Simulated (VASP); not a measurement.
# ZnH with vdW-DF: from relaxation to properties, part 2 of 2

What structure does ZnH take at this level, and what are its properties? The cell is generated by rule, not measured, and may not be a known phase.

VASP 6.6.1; vdW-DF; plane waves and PAW (Zn, H); invented cell.

So far, gap on the k-mesh (eV): step 4 (second relaxation) 0.930; step 5 (single point with fields (vdW-DF)) 0.930. The relaxed cell has a = 5.076, c = 5.434 Å (conventional setting).

### Step 7. Density of states (vdW-DF)

A density of states needs more k-points than a total energy; ISMEAR = -5 takes tetrahedra, and LORBIT projects the states on the PAW spheres. The mesh is finer than in the run before.

The input, INCAR:

```
SYSTEM = ZnH
PREC = Accurate
ENCUT = 400
EDIFF = 1E-06
NELM = 100
ISMEAR = -5
SIGMA = 0.05
LREAL = .FALSE.
ALGO = Normal
GGA = RE
AGGAC = 0
LUSE_VDW = .TRUE.
LASPH = .TRUE.
NBANDS = 27
LORBIT = 11
LWAVE = .FALSE.
LCHARG = .FALSE.
KPAR = 2
NEDOS = 2001
```

The input, POSCAR:

```
ZnH
1.0
    5.0755590450     -0.0000000026      0.0000000000
   -2.5377795314      4.3955630650      0.0000000000
    0.0000000000      0.0000000000      5.4342897455
Zn H
2 2
Direct
    0.0000000000      0.0000000000      0.2829697608
    0.3333333300      0.6666666700      0.4003571011
    0.3333333300      0.6666666700      0.6834503945
    0.3333333300      0.6666666700      0.1153135736
```

The input, KPOINTS:

```
Automatic mesh
0
Gamma
7 7 5
0 0 0
```

Potentials, in the order of the species: Zn and H (PBE family, release 64).

Started as:

```sh
> mpirun -np 2 vasp_std
```

Wall time 81 s (2 MPI ranks of AMD EPYC 7R43, shared host); peak memory 0.92 GiB.

This step gave:

| Quantity | Value |
| --- | --- |
| irreducible k-points | 32 |
| free energy (TOTEN) | -0.3475 eV |
| Fermi energy | -2.527 eV |
| pressure | 0.03693 GPa |
| valence top at k | 0, 0, 0.4 |
| conduction bottom at k | 0.2857, 0.2857, 0 |
| least direct gap at k | 0.2857, 0.2857, 0 |
| gap on the k-mesh | 0.8162 eV |
| least direct gap on the k-mesh | 2.722 eV |

The density of states has structure finer than the step of the table below, so its rows give means over 0.5 eV, whole bins alone (the curve runs from -8.61 to 7.50 eV). Peaks (eV: height): total -7.51: 21.3, -6.92: 39.2, -6.75: 69.0, -6.28: 69.0; Zn p 2.67: 0.776, 2.91: 0.759, 3.31: 0.776, 6.28: 0.673; Zn s -4.42: 1.02, -2.33: 0.942, -2.15: 0.915, -2.04: 0.893; H s -7.51: 1.72, -4.42: 0.340, -2.91: 1.07, -2.33: 0.863; Zn d -7.51: 17.7, -6.92: 38.0, -6.75: 66.9, -6.28: 67.4.

States under -8.6 eV and over 7.5 eV are left out. Table of density of states by energy, zero at the valence-band top; means over each step; values in states/eV/cell:

```
energy (eV)   total     Zn p     Zn s      H s     Zn d
       -8.0       0        0        0        0        0
       -7.5    4.00   4.3e-4    0.114    0.333     3.29
       -7.0    12.0  0.00519  0.00867   1.2e-5     11.6
       -6.5    22.4  0.00894   0.0498   0.0109     21.7
       -6.0    1.66   3.6e-4   4.8e-5   8.2e-5     1.62
       -5.5  0.0144   4.1e-5  0.00450   9.3e-4  0.00230
       -5.0    1.25  0.00954    0.400   0.0935    0.180
       -4.5    2.53   0.0372    0.791    0.248    0.376
       -4.0   0.220  0.00420   0.0708   0.0242   0.0308
       -3.5       0        0        0        0        0
       -3.0    1.38    0.213   0.0473    0.414   0.0110
       -2.5    2.07    0.288    0.245    0.503   0.0224
       -2.0    2.64    0.266    0.672    0.363   0.0435
       -1.5   0.913   0.0570    0.315   0.0724   0.0300
       -1.0   0.570   0.0253    0.215   0.0478   0.0264
       -0.5   0.411   0.0127    0.162   0.0428   0.0231
        0.0  0.0396   8.5e-4   0.0165  0.00452  0.00232
        0.5       0        0        0        0        0
        1.0   0.577    0.134  0.00344  0.00138  0.00330
        1.5    1.13    0.286  0.00832  0.00348  0.00903
        2.0    1.28    0.354  0.00654  0.00296   0.0122
        2.5    1.88    0.394   0.0417   0.0414   0.0364
        3.0    3.31    0.621    0.103    0.157   0.0961
        3.5    3.04    0.611    0.106    0.185    0.118
        4.0   0.727    0.138   0.0193   0.0784   0.0459
        4.5   0.251   0.0303   0.0208   0.0195   0.0133
        5.0    1.95    0.171    0.176   0.0473   0.0624
        5.5    2.04    0.209    0.133   0.0568   0.0759
        6.0    1.96    0.284    0.147   0.0428   0.0715
        6.5    2.62    0.333    0.192   0.0894    0.110
        7.0    2.58    0.383    0.138   0.0487    0.104
```

The gap on this mesh is 0.82 eV, over the 0.68 eV of the band run, since this mesh misses a band edge. In the top eV of the valence band the largest shares in the PAW spheres are Zn s 39 %, H s 10 % and Zn d 5 %. The rest lies in smaller channels or between the spheres.

### Step 8. Electric field gradients (vdW-DF)

Field gradients probe how far the charge around each nucleus departs from cubic symmetry; LASPH keeps the non-spherical terms inside the spheres.

The input, INCAR:

```
SYSTEM = ZnH
PREC = Accurate
ENCUT = 400
EDIFF = 1E-07
NELM = 100
ISMEAR = 0
SIGMA = 0.05
LREAL = .FALSE.
ALGO = Normal
GGA = RE
AGGAC = 0
LUSE_VDW = .TRUE.
LASPH = .TRUE.
NBANDS = 19
LORBIT = 11
LWAVE = .FALSE.
LCHARG = .FALSE.
KPAR = 2
LEFG = .TRUE.
```

POSCAR is that of step 7.

The input, KPOINTS:

```
Automatic mesh
0
Gamma
5 5 4
0 0 0
```

Started as:

```sh
> mpirun -np 2 vasp_std
```

Run time: 70 s. Hardware: 2 MPI ranks; peak memory 0.87 GiB.

Numbers from this step:

| Item | Value |
| --- | --- |
| SCF cycles | 15 |
| bands | 19 |
| irreducible k-points | 17 |
| free energy (TOTEN) | -0.3473 eV |
| Fermi energy | -2.280 eV |
| pressure | 0.04184 GPa |
| valence top at k | 0, 0, 0.5 |
| conduction bottom at k | 0.4, 0.2, 0 |
| least direct gap at k | 0.4, 0.2, 0 |
| gap on the k-mesh | 0.9302 eV |
| least direct gap on the k-mesh | 2.859 eV |

Electric field gradients, by row:

```
atom  Vxx (V/Å²)  Vyy (V/Å²)  Vzz (V/Å²)  asymmetry
 Zn1      -3.531      -3.508       7.039      0.003
 Zn2       133.7       133.7      -267.4          0
  H3      -5.105        -5.1       10.21          0
  H4      -4.846      -4.842       9.689          0
```

The largest gradient, -267.44 V/Å², sits on Zn2; times the quadrupole moment of a nucleus that has one, it gives the coupling that NMR and NQR see.

### Step 9. Vibrations at Γ (vdW-DF)

Zone-centre modes test whether the atoms sit at a minimum within this cell. IBRION = 6 takes the force constants from differences of forces between displaced cells, so the forces must be tight.

INCAR, as its differences from that of step 8:

```diff
@@ -3,3 +3,3 @@
 ENCUT = 400
-EDIFF = 1E-07
+EDIFF = 1E-08
 NELM = 100
@@ -18,2 +18,6 @@
 KPAR = 2
-LEFG = .TRUE.
+IBRION = 6
+NFREE = 2
+POTIM = 0.015
+ISIF = 2
+NSW = 1
```

POSCAR is that of step 8.

KPOINTS is that of step 8.

Started as:

```sh
> mpirun -np 2 vasp_std
```

Elapsed: 20 min, on 2 MPI ranks; peak memory 1.1 GiB; 39 min of CPU time.

The last energy, forces, stress and levels in OUTCAR belong to the last displaced cell, not to the cell of POSCAR.

This step gave:

```
pressure of the cell      : 0.04038 GPa
largest force of the cell : 0.009377 eV/Å
```

Transverse limit, no LO-TO splitting. Modes at Γ, with each element's share of the kinetic energy:

```
mode  frequency (cm⁻¹)  symmetry  Zn %  H %
   1              -3.7  acoustic    99    1
   2              -1.5  acoustic    99    1
   3              -1.5  acoustic    99    1
   4              21.7        A1    98    2
   5              56.5         E    93    7
   6              56.5         E    93    7
   7             172.1         E     6   94
   8             172.1         E     6   94
   9             525.0         E     2   98
  10             525.0         E     2   98
  11            1831.2        A1     2   98
  12            1888.8        A1     1   99
```

Displacements in mode 4 (21.7 cm⁻¹), the largest set to 1:
```
Zn1  0.00  0.00  0.73
Zn2  0.00  0.00 -1.00
H3   0.00  0.00 -0.98
H4   0.00  0.00 -0.99
```

Displacements in mode 12 (1888.8 cm⁻¹), the largest set to 1:
```
Zn1  0.00  0.00  0.00
Zn2  0.00  0.00  0.01
H3   0.00  0.00 -1.00
H4   0.00  0.00  0.12
```

The three acoustic modes lie within 3.7 cm⁻¹ of zero, and all others are real. By the characters of their eigenvectors the optical modes sort into (cm⁻¹) Raman active: A1 22, E 56, E 172, E 525, A1 1831, A1 1889; infrared active: A1 22, E 56, E 172, E 525, A1 1831, A1 1889.

### Step 10. Optical spectrum (vdW-DF)

LOPTICS sums transitions from filled to empty bands. The mesh is finer than in the run before. NBANDS is raised for it.

The input, INCAR:

```
SYSTEM = ZnH
PREC = Accurate
ENCUT = 400
EDIFF = 1E-06
NELM = 100
ISMEAR = 0
SIGMA = 0.05
LREAL = .FALSE.
ALGO = Normal
GGA = RE
AGGAC = 0
LUSE_VDW = .TRUE.
LASPH = .TRUE.
NBANDS = 45
LORBIT = 11
LWAVE = .FALSE.
LCHARG = .FALSE.
KPAR = 2
LOPTICS = .TRUE.
NEDOS = 1500
CSHIFT = 0.1
```

POSCAR is that of step 9.

The input, KPOINTS:

```
Automatic mesh
0
Gamma
6 6 5
0 0 0
```

Started as:

```sh
> mpirun -np 2 vasp_std
```

Run time: 1.8 min. Hardware: 2 MPI ranks; peak memory 0.92 GiB; 3.6 min of CPU time.

These are independent-particle spectra without excitons or local fields, and fine structure depends on the mesh and on CSHIFT.

Numbers from this step:

| Property | Result |
| --- | --- |
| SCF cycles | 14 |
| bands | 45 |
| irreducible k-points | 27 |
| free energy (TOTEN) | -0.3477 eV |
| Fermi energy | -2.306 eV |
| pressure | 0.04515 GPa |
| valence top at k | 0, 0, 0.4 |
| conduction bottom at k | 0.3333, 0.3333, 0 |
| least direct gap at k | 0.3333, 0.3333, 0 |
| gap on the k-mesh | 0.7038 eV |
| least direct gap on the k-mesh | 2.611 eV |

The imaginary dielectric function has structure finer than the step of the table below, so its rows give means over 0.5 eV, whole bins alone (the curve runs from 0 to 25.0 eV). Peaks (eV: height): xx 3.37: 20.7, 5.69: 4.35; zz 4.11: 3.27, 4.93: 6.90, 5.56: 6.99, 6.88: 2.94.

Imaginary dielectric function against photon energy; means over each step:

```
photon energy (eV)      xx       zz
               0.5  0.0237  0.00781
               1.0  0.0543   0.0168
               1.5   0.105   0.0287
               2.0   0.214   0.0476
               2.5   0.593   0.0876
               3.0    5.92    0.336
               3.5    12.8     1.07
               4.0    4.77     2.18
               4.5    1.70     4.04
               5.0    1.60     5.89
               5.5    2.80     5.82
               6.0    1.54     3.18
               6.5   0.774     1.82
               7.0   0.790     2.43
               7.5   0.620     1.86
               8.0   0.792     1.41
               8.5   0.757     1.10
               9.0   0.639    0.984
               9.5   0.780    0.949
              10.0   0.645    0.645
              10.5   0.392    0.398
              11.0   0.372    0.293
              11.5   0.533    0.316
              12.0   0.342    0.220
              12.5   0.358    0.255
              13.0   0.293    0.253
              13.5   0.254    0.234
              14.0   0.280    0.182
              14.5   0.224    0.143
              15.0   0.206    0.156
              15.5   0.208    0.158
              16.0   0.193    0.150
              16.5   0.197    0.173
              17.0   0.213    0.183
              17.5   0.201    0.164
              18.0   0.164    0.135
              18.5   0.137    0.116
              19.0   0.143    0.121
              19.5   0.120    0.107
              20.0   0.129    0.115
              20.5   0.147    0.121
              21.0   0.152    0.113
              21.5   0.131    0.112
              22.0   0.112   0.0939
              22.5   0.101   0.0993
              23.0   0.127    0.111
              23.5   0.133    0.111
              24.0   0.123    0.104
              24.5   0.116   0.0923
```

The real dielectric function by photon energy:

```
photon energy (eV)       xx       zz
               0.0     4.19     3.08
               0.5     4.24     3.10
               1.0     4.43     3.16
               1.5     4.81     3.27
               2.0     5.53     3.46
               2.5     7.16     3.77
               3.0     13.0     4.41
               3.5    -6.62     4.73
               4.0    -3.74     6.07
               4.5    -1.48     6.72
               5.0    0.481     1.72
               5.5     1.63     1.64
               6.0    -1.32    -1.41
               6.5  -0.0264   -0.224
               7.0   -0.149   -0.250
               7.5    0.437   -0.445
               8.0    0.654   -0.148
               8.5    0.357   -0.205
               9.0    0.644    0.219
               9.5    0.528  -0.0277
              10.0    0.300  -0.0740
              10.5    0.366   0.0163
              11.0    0.634    0.272
              11.5    0.446    0.246
              12.0    0.546    0.400
              12.5    0.593    0.490
              13.0    0.587    0.551
              13.5    0.635    0.538
              14.0    0.652    0.532
              14.5    0.660    0.597
              15.0    0.706    0.660
              15.5    0.716    0.687
              16.0    0.747    0.702
              16.5    0.747    0.760
              17.0    0.751    0.729
              17.5    0.770    0.734
              18.0    0.725    0.725
              18.5    0.758    0.747
              19.0    0.782    0.768
              19.5    0.785    0.776
              20.0    0.837    0.802
              20.5    0.832    0.796
              21.0    0.785    0.793
              21.5    0.805    0.803
              22.0    0.820    0.816
              22.5    0.829    0.829
              23.0    0.850    0.819
              23.5    0.831    0.840
              24.0    0.830    0.816
              24.5    0.804    0.813
```

The mean of ε2 over directions passes 5 % of its top at 2.74 eV, against a least direct gap of 2.61 eV on this mesh, so absorption sets in close to the direct gap. The indirect gap (0.68 eV in the band run) doesn't show, since phonons are left out.

### Step 11. Band structure (vdW-DF), changed input

Levels along the symmetry lines show where the bands peak and cross; KPOINTS_OPT computes them in the converged potential. Some settings are moved from the usual, to see what they do.

INCAR, as its differences from that of step 10:

```diff
@@ -13,3 +13,3 @@
 LASPH = .TRUE.
-NBANDS = 45
+NBANDS = 27
 LORBIT = 11
@@ -18,4 +18,2 @@
 KPAR = 2
-LOPTICS = .TRUE.
-NEDOS = 1500
-CSHIFT = 0.1
+ADDGRID = .TRUE.
```

POSCAR is that of step 10.

The input, KPOINTS:

```
Automatic mesh
0
Gamma
5 5 4
0 0 0
```

The input, KPOINTS_OPT:

```
Line mode
16
Line-mode
Reciprocal
  0.00000000   0.00000000   0.00000000 GAMMA
  0.50000000   0.00000000   0.00000000 M

  0.50000000   0.00000000   0.00000000 M
  0.33333333   0.33333333   0.00000000 K

  0.33333333   0.33333333   0.00000000 K
  0.00000000   0.00000000   0.00000000 GAMMA

  0.00000000   0.00000000   0.00000000 GAMMA
  0.00000000   0.00000000   0.50000000 A

  0.00000000   0.00000000   0.50000000 A
  0.50000000   0.00000000   0.50000000 L

  0.50000000   0.00000000   0.50000000 L
  0.33333333   0.33333333   0.50000000 H

  0.33333333   0.33333333   0.50000000 H
  0.00000000   0.00000000   0.50000000 A

  0.50000000   0.00000000   0.50000000 L
  0.50000000   0.00000000   0.00000000 M

  0.33333333   0.33333333   0.00000000 K
  0.33333333   0.33333333   0.50000000 H
```

Started as:

```sh
> mpirun -np 2 vasp_std
```

It took 2.5 min on 2 MPI ranks; peak memory 0.96 GiB.

This step gave:

| Property | Result |
| --- | --- |
| bands | 27 |
| irreducible k-points | 17 |
| free energy (TOTEN) | -0.3473 eV |
| Fermi energy | -2.303 eV |
| pressure | 0.03496 GPa |
| least gap on mesh and path | 0.6820 eV |
| valence top at k | 0, 0, 0.5 |

Electronic bands along the path, in eV, zero at the valence-band top; v1 is the highest filled band, c1 the lowest empty one:

```
          point     v4     v3     v2     v1    c1    c2    c3    c4
              Γ  -6.33  -5.32  -2.15  -0.28  2.77  3.02  3.02  5.51
0.47 of the way  -6.33  -5.05  -2.09  -1.16  2.41  2.62  3.28  4.89
              M  -6.32  -4.54  -2.31  -1.93  1.93  2.38  3.55  4.51
0.47 of the way  -6.32  -4.48  -2.34  -1.93  1.12  3.12  3.76  4.84
              K  -6.31  -4.40  -2.41  -1.93  0.68  3.36  3.92  6.06
0.47 of the way  -6.33  -4.87  -2.07  -1.56  1.66  2.89  3.73  5.08
              Γ  -6.33  -5.32  -2.15  -0.28  2.77  3.02  3.02  5.51
0.47 of the way  -6.33  -5.23  -2.68  -0.14  3.09  3.09  3.13  5.50
              A  -6.33  -5.07  -3.26   0.00  3.13  3.18  3.18  5.81
0.47 of the way  -6.33  -4.78  -3.15  -0.97  2.59  2.74  3.33  5.74
              L  -6.32  -4.23  -3.01  -2.11  2.13  2.37  3.05  5.65
0.47 of the way  -6.32  -4.18  -3.00  -2.16  1.39  2.52  3.95  5.07
              H  -6.31  -4.08  -2.98  -2.25  0.96  2.57  4.64  4.68
0.47 of the way  -6.33  -4.59  -3.09  -1.40  1.90  2.68  3.89  5.63
              A  -6.33  -5.07  -3.26   0.00  3.13  3.18  3.18  5.81
      jump to L  -6.32  -4.23  -3.01  -2.11  2.13  2.37  3.05  5.65
0.47 of the way  -6.32  -4.40  -2.56  -2.17  2.04  2.55  3.13  5.02
              M  -6.32  -4.54  -2.31  -1.93  1.93  2.38  3.55  4.51
      jump to K  -6.31  -4.40  -2.41  -1.93  0.68  3.36  3.92  6.06
0.47 of the way  -6.31  -4.29  -2.39  -2.34  0.80  3.18  4.01  5.44
              H  -6.31  -4.08  -2.98  -2.25  0.96  2.57  4.64  4.68
```

Of the projections kept (Zn, H), the largest for each band there; the rest of the weight can lie on other orbitals:

```
point       v4       v3       v2       v1       c1       c2       c3       c4
    Γ  Zn 1.00  Zn 0.89   H 0.58  Zn 0.77  Zn 0.87  Zn 0.99  Zn 0.99  Zn 0.82
    M  Zn 1.00  Zn 0.82  Zn 0.95   H 0.61  Zn 0.99  Zn 0.73  Zn 0.89  Zn 0.91
    K  Zn 1.00  Zn 0.81  Zn 1.00   H 0.62  Zn 0.99  Zn 0.63  Zn 1.00  Zn 0.95
    Γ  Zn 1.00  Zn 0.89   H 0.58  Zn 0.77  Zn 0.87  Zn 0.99  Zn 0.99  Zn 0.82
    A  Zn 1.00  Zn 0.88   H 0.62  Zn 0.80  Zn 0.68  Zn 0.99  Zn 0.99  Zn 0.99
    L  Zn 1.00  Zn 0.82   H 0.64  Zn 0.97  Zn 0.99  Zn 0.94  Zn 0.77  Zn 0.68
```

Against the sound run “Band structure (vdW-DF)”, the energy at zero smearing moves by +0.0 meV an atom, the pressure by -0.00 GPa and the gap by +0.00 eV.

### Step 12. Outcome

```
relaxed volume                                             : 30.31 Å³/atom
relaxed conventional cell a, b, c                          : 5.076, 5.076, 5.434 Å; angles 90.0, 90.0, 120.0°
space group after relaxing, within 0.02 Å                  : P3m1 (No. 156)
band gap                                                   : 0.682 eV, indirect (least direct gap of that run 2.61 eV)
gap among the points of the DOS mesh alone, an upper bound : 0.816 eV
largest field gradient Vzz                                 : -267.44 V/Å² on Zn2
highest zone-centre mode                                   : 1889 cm⁻¹
strongest peak of ε2, mean over directions                 : 3.37 eV
ε1 at zero frequency, no local fields, mean                : 3.82
```

What this shows: With vdW-DF, ZnH relaxes to 30.31 Å³/atom in space group P3m1 (held by the symmetry of the run) and has an indirect gap of 0.682 eV. Band structure (vdW-DF): The path shows an indirect gap of 0.68 eV (valence top at A, conduction bottom at K). The least direct gap is 2.61 eV. Vibrations at Γ (vdW-DF): The highest mode in this list at Γ, 1888.8 cm⁻¹, is mostly motion of H (99 % of the kinetic energy). Band structure (vdW-DF), changed input: The path shows an indirect gap of 0.68 eV (valence top at A, conduction bottom at K). The least direct gap is 2.61 eV. Semilocal functionals usually underestimate gaps. Modes at Γ alone can't show that the crystal is stable at other wave vectors, and the LO-TO splitting is not included. No search among competing phases was made. All values are for a static lattice at zero temperature.

[Lines on the potential files, build, host, timing and source positions are cut from VASP's logs without a mark.]

[Logs are printed without paths, hosts, clocks, repeated set-up lines and the standing remarks that a program may print on its own settings, such as how far it seeks lower states.]

[Hosts, paths, dates, database ids (printed as entryN), source tags and the programs' standing remarks are cut or masked in the printed files.]

[A measured line is paired with the nearest computed mode of its activity, which favours agreement.]

[In band tables of VASP the shares of atoms and orbitals are scaled to a sum of 1 inside the atoms' spheres.]
